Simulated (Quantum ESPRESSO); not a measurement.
Rb$_{2}$YTlBr$_{6}$: field gradients at the nuclei

```yaml
crystal:
  lattice:
    - [0.00000, 5.99327, 5.99327]
    - [5.99327, 0.00000, 5.99327]
    - [5.99327, 5.99327, 0.00000]
  atoms:
    - { symbol: Rb, position: [0.75000, 0.75000, 0.75000] }
    - { symbol: Rb, position: [0.25000, 0.25000, 0.25000] }
    - { symbol: Y, position: [0.00000, 0.00000, 0.00000] }
    - { symbol: Tl, position: [0.50000, 0.50000, 0.50000] }
    - { symbol: Br, position: [0.76664, 0.23336, 0.23336] }
    - { symbol: Br, position: [0.23336, 0.76664, 0.76664] }
    - { symbol: Br, position: [0.23336, 0.76664, 0.23336] }
    - { symbol: Br, position: [0.76664, 0.23336, 0.76664] }
    - { symbol: Br, position: [0.23336, 0.23336, 0.76664] }
    - { symbol: Br, position: [0.76664, 0.76664, 0.23336] }
```
The geometry is a computed Materials Project entry, not a measured one. It is Rb2YTlBr6 in Fm-3m; whether this form has been observed was not checked. Stability against distortions was not tested. The run has no spin polarisation.

Computed: field gradients by PBE PAW (JTH datasets; density from pw.x of a modified build of Quantum ESPRESSO, gradients reconstructed from it by a script), 20 Ha, k-mesh 4×4×4 through Γ.

```
site                          site symmetry  Vzz (10²¹ V/m²)   η_Q  ∣C_Q∣ (MHz)
----------------------------  -------------  ---------------  ----  -----------
Rb (atoms 1, 2)                        -43m                0     –     0 (⁸⁵Rb)
Y (atom 3)                             m-3m                0     –            –
Tl (atom 4)                            m-3m                0     –            –
Br (atoms 5, 6, 7, 8, 9, 10)            4mm            10.39  0.00  78.6 (⁷⁹Br)
```

Quadrupole moments taken as inputs (sizes, barn, from the tables of PySCF and pymatgen): ⁸⁵Rb 0.276, ⁷⁹Br 0.313.

Principal values are ordered |Vxx| ≤ |Vyy| ≤ |Vzz|, η = (Vxx − Vyy)/Vzz, and C_Q = eQVzz/h is given by its size. Cores are frozen. Against all-electron runs on small test molecules, this scheme's |Vzz| missed by −5 % on Br. Static lattice: thermal averaging is not included.
